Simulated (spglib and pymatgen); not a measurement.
Na2Ca2Ta3O10: one structure

```cif
data_Ca4Na4O20Ta6
_chemical_formula_sum 'Na4 Ca4 Ta6 O20'
_space_group_name_H-M_alt 'I4/mmm'
_space_group_IT_number 139
_space_group_name_Hall '-I 4 2'
_cell_length_a 3.98863
_cell_length_b 3.98863
_cell_length_c 28.72041
_cell_angle_alpha 90.000
_cell_angle_beta 90.000
_cell_angle_gamma 90.000
loop_
_atom_site_label
_atom_site_type_symbol
_atom_site_symmetry_multiplicity
_atom_site_Wyckoff_symbol
_atom_site_fract_x
_atom_site_fract_y
_atom_site_fract_z
_atom_site_occupancy
Na1 Na 4 e 0.00000 0.00000 0.28820 1
Ca1 Ca 4 e 0.00000 0.00000 0.42410 1
Ta1 Ta 4 e 0.00000 0.00000 0.14370 1
Ta2 Ta 2 a 0.00000 0.00000 0.00000 1
O1 O 4 e 0.00000 0.00000 0.06850 1
O2 O 4 e 0.00000 0.00000 0.20840 1
O3 O 8 g 0.00000 0.50000 0.13310 1
O4 O 4 c 0.00000 0.50000 0.00000 1
```

Question: Compute the powder pattern for Fe Kα radiation (λ = 1.93735 Å).

Answer: Simulated powder pattern, Fe Kα, λ = 1.93735 Å (kinematic, ideal powder, no thermal factors, no anomalous dispersion; the 30 strongest lines at most, above 1 %, up to 2θ = 90°):

| 2θ (°) | d (Å) | I/Imax (%) | hkl |
|---|---|---|---|
| 7.74 | 14.360 | 43 | (002) |
| 15.51 | 7.180 | 17 | (004) |
| 23.35 | 4.787 | 30 | (006) |
| 28.39 | 3.951 | 79 | (101) |
| 30.51 | 3.682 | 11 | (103) |
| 31.31 | 3.590 | 16 | (008) |
| 34.40 | 3.276 | 7.7 | (105) |
| 39.60 | 2.860 | 100 | (107) |
| 40.17 | 2.820 | 54 | (110) |
| 43.31 | 2.625 | 2.0 | (114) |
| 46.99 | 2.430 | 11 | (116) |
| 51.80 | 2.218 | 4.2 | (118) |
| 52.65 | 2.185 | 3.3 | (1 0 11) |
| 56.35 | 2.051 | 16 | (0 0 14) |
| 58.12 | 1.994 | 32 | (200) |
| 60.16 | 1.933 | 11 | (1 0 13) |
| 60.54 | 1.922 | 2.2 | (204) |
| 63.50 | 1.841 | 9.4 | (206) |
| 64.12 | 1.825 | 1.6 | (1 1 12) |
| 65.93 | 1.780 | 17 | (211) |
| 67.06 | 1.754 | 2.5 | (213) |
| 67.51 | 1.743 | 8.0 | (208) |
| 68.28 | 1.726 | 7.9 | (1 0 15) |
| 69.31 | 1.704 | 2.1 | (215) |
| 71.45 | 1.659 | 23 | (1 1 14) |
| 72.62 | 1.636 | 39 | (217) |
| 82.25 | 1.473 | 2.0 | (2 1 11) |
| 85.28 | 1.430 | 21 | (2 0 14) |
| 86.77 | 1.410 | 11 | (220) |
| 88.53 | 1.388 | 9.0 | (2 1 13) |

The structure is the DFT-relaxed one (GGA, GGA+U or r2SCAN) of Materials Project entry mp-20135. Analysis: spglib and pymatgen, 0.01 Å.
